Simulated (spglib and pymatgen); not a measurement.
RbCaBr₃ in Pm-3m

Space group Pm-3m (No. 221); a = b = c = 5.7367 Å, α = β = γ = 90.00°

```tsv
atom	site	symmetry	x	y	z
Rb	1b	m-3m	0.5000	0.5000	0.5000
Ca	1a	m-3m	0.0000	0.0000	0.0000
Br	3d	4/mm.m	0.0000	0.0000	0.5000
```

Q: Expand the sites to the full conventional cell.

A: 5 atoms, in fractional coordinates:

```csv
atom,x,y,z
Rb,0.5000,0.5000,0.5000
Ca,0.0000,0.0000,0.0000
Br,0.0000,0.0000,0.5000
Br,0.0000,0.5000,0.0000
Br,0.5000,0.0000,0.0000
```

Structure: Materials Project mp-1209227, relaxed with DFT. Analysis: spglib and pymatgen, 0.01 Å.
